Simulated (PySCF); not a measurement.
These are PySCF with PBE-D3(BJ)/def2-TZVP // PBE0-D3(BJ)/def2-TZVP values and carry that method's errors. Gas-phase values, no solvent. 

Reference species (SMILES): `[NH2][Al][NH2]` (neutral, multiplicity 2).

The dipole moment is 0.92 D.

Changed species: `[Br][Al][Br]` (radical fragment; the reference has radical fragment).

Give the shifts of the dipole moment.

the dipole moment rises by 0.26 D, to 1.18 D.
